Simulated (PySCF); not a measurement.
Gas-phase reaction: 2 AlCl2OH + 3 AlH = 2 AlHCl2 + 2 AlO + AlH3

Energies from PySCF (xtb for GFN2), thermal terms from the rigid-rotor harmonic-oscillator model, ideal gas at 1 bar. † marks an energy on the PBE0/def2-TZVP geometry and frequencies; other levels use their own. 6-31G* has spherical d functions here. Open shells (unrestricted): AlO (multiplicity 2); the rest are closed-shell singlets. GFN2 has no spin-polarisation term. B3LYP is the form with VWN-RPA correlation. AlCl2OH, AlHCl2, AlH3: computed as isolated molecules; such fragments, hydroxides, amides, oligomers or adducts are transient or little studied in the gas. The harmonic model lacks anharmonicity and excited electronic states, which grow with temperature; levels with a mode under 35 cm⁻¹ are left out. Warning, point group unlike the PBE0 one: AlCl2OH (GFN2-xTB).

ΔH° and ΔS° at 298 K: B3LYP/6-31G* 207 kJ, 11 J/K; B3LYP/def2-TZVP† 223 kJ, 12 J/K; GFN2-xTB -193 kJ, 9 J/K; PBE/def2-TZVP† 184 kJ, 12 J/K.

Task: With the heat capacities included, give log10 K (1 bar) at 500, 800, 1200, 1400, 2000 K from B3LYP/6-31G*, B3LYP/def2-TZVP†, GFN2-xTB, PBE/def2-TZVP†.

Result: 
```json
[
 {"T (K)": "500", "B3LYP/6-31G*": "-21.1", "B3LYP/def2-TZVP†": "-22.8", "GFN2-xTB": "20.4", "PBE/def2-TZVP†": "-18.7"},
 {"T (K)": "800", "B3LYP/6-31G*": "-13.2", "B3LYP/def2-TZVP†": "-14.2", "GFN2-xTB": "12.6", "PBE/def2-TZVP†": "-11.7"},
 {"T (K)": "1200", "B3LYP/6-31G*": "-8.8", "B3LYP/def2-TZVP†": "-9.5", "GFN2-xTB": "8.3", "PBE/def2-TZVP†": "-7.8"},
 {"T (K)": "1400", "B3LYP/6-31G*": "-7.6", "B3LYP/def2-TZVP†": "-8.2", "GFN2-xTB": "7.0", "PBE/def2-TZVP†": "-6.7"},
 {"T (K)": "2000", "B3LYP/6-31G*": "-5.4", "B3LYP/def2-TZVP†": "-5.8", "GFN2-xTB": "4.7", "PBE/def2-TZVP†": "-4.8"}
]
```
